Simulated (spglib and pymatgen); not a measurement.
Space group Fd-3m, origin choice 1 (No. 227); a = b = c = 7.5639 Å, α = β = γ = 90.00°

| atom | site | symmetry | x | y | z |
|---|---|---|---|---|---|
| Sm | 8b | -43m | 0.5000 | 0.5000 | 0.5000 |
| Rh | 16c | .-3m | 0.1250 | 0.1250 | 0.1250 |

Problem. What layers does a cut along (111) meet, and what is the surface unit cell?

Solution. Surface mesh 5.348 Å × 5.348 Å, angle 120.0°, area 24.77 Å². The stacking repeats (up to a lateral shift) every 4.367 Å. Layers (atoms within 0.1 Å grouped), per mesh:

| layer | height (Å) | atoms | gap to next (Å) |
|---|---|---|---|
| 1 | 0.00 | Rh3 | 1.64 |
| 2 | 1.64 | Sm | 0.55 |
| 3 | 2.18 | Rh | 0.55 |
| 4 | 2.73 | Sm | 1.64 |

Coordinates from mp-840 of the Materials Project (computed, not measured). (spglib and pymatgen; tolerance 0.01 Å.)
